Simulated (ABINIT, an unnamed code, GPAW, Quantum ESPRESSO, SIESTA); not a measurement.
## Code comparison for MgPd3 (Pm-3m, 4 atoms in the cell)

Self-consistent single point.

```
MgPd3
1.0
    3.96476     0.00000     0.00000
    0.00000     3.96476     0.00000
    0.00000     0.00000     3.96476
Mg Pd
1 3
Direct
  0.00000   0.00000   0.00000
  0.00000   0.50000   0.50000
  0.50000   0.00000   0.50000
  0.50000   0.50000   0.00000
```

Shared settings, as the unnamed code writes them: kpoints.mp_grid.grid = 3 3 3; scf.occupations.method = fermi_dirac; scf.occupations.width = 0.0073 Ry. Potentials and cutoffs stand in the table.

| code | model | pressure (GPa) | cutoff |
|---|---|---|---|
| GPAW | PBEsol, GPAW PAW datasets PBEsol (made by gpaw-setup) | -6.19 | 800 eV |
| ABINIT | PBEsol, PAW (JTH v2.0 PBE PAW, files made for PBE) | -6.57 | 24 Ha |
| Quantum ESPRESSO | PBEsol, GBRV 1.5 ultrasoft (PBESOL) pseudopotentials | -6.23 | 40 Ry |
| unnamed code | PBEsol, default PAW files made with PBE | -6.53 | 30.9 Ry |
| SIESTA | GGA PBEsol, numerical atomic orbitals TZP, PseudoDojo PBEsol standard norm-conserving potentials (rewritten from UPF to PSML) | -6.80 | grid 350 Ry |

On the unnamed code's run: spin polarisation is off.

The spread over the programs that give each value: pressure within 0.61 GPa.

SIESTA uses small atom-centred bases, whose incompleteness enters pressures, forces and empty levels differently from a plane-wave cutoff. The unnamed code's pressure is given at a fixed set of plane waves, as the other plane-wave codes print theirs; with its correction for the finite basis it is -6.50 GPa.

On the base mesh (7 7 7) the same programs gave: the unnamed code pressure -6.00 GPa; Quantum ESPRESSO pressure -5.71 GPa; ABINIT pressure -6.01 GPa; GPAW pressure -5.66 GPa; SIESTA pressure -6.08 GPa.

The values differ from the base mesh's, so the mesh still matters here: the table compares the programs at equal settings.

The starting cell comes from a database of computed structures (which also holds hypothetical and non-ambient phases and stackings), without a prior relaxation at this level. Its lattice was rescaled by a random factor within 2.5 % of one.

Left out of this page: CP2K (on another mesh); Elk and FLEUR (not drawn, or without a comparable value).

Keys are those of the unnamed code.
